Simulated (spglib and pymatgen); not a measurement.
The cell below is in an arbitrary setting: basis, origin, orientation and order of atoms are not standard.

```cif
data_Au2Zr2
_chemical_formula_sum 'Au2 Zr2'
_space_group_name_H-M_alt 'P 1'
_space_group_IT_number 1
_cell_length_a 5.03672
_cell_length_b 4.47692
_cell_length_c 5.03672
_cell_angle_alpha 116.387
_cell_angle_beta 77.882
_cell_angle_gamma 63.613
loop_
_space_group_symop_operation_xyz
  'x, y, z'
loop_
_atom_site_label
_atom_site_type_symbol
_atom_site_fract_x
_atom_site_fract_y
_atom_site_fract_z
_atom_site_occupancy
Au1 Au 0.66474 0.33014 0.23946 1
Au2 Au 0.16474 0.33014 0.73946 1
Zr1 Zr 0.91474 0.83014 0.48946 1
Zr2 Zr 0.41474 0.83014 0.98946 1
```

### Question
Find the space group, the conventional cell and the occupied Wyckoff positions.

### Answer
Tetragonal, point group 4/mmm, Pearson symbol tP2; the primitive cell holds 2 atoms. Sites, in one of the equivalent choices of origin:

Space group P4/mmm (No. 123); a = b = 3.166 Å, c = 3.918 Å, α = β = γ = 90.00°

```tsv
atom	site	symmetry	x	y	z
Zr	1a	4/mmm	0.0000	0.0000	0.0000
Au	1d	4/mmm	0.5000	0.5000	0.5000
```

Coordinates from mp-1215274 of the Materials Project (computed, not measured). Analysis: spglib and pymatgen, 0.01 Å.
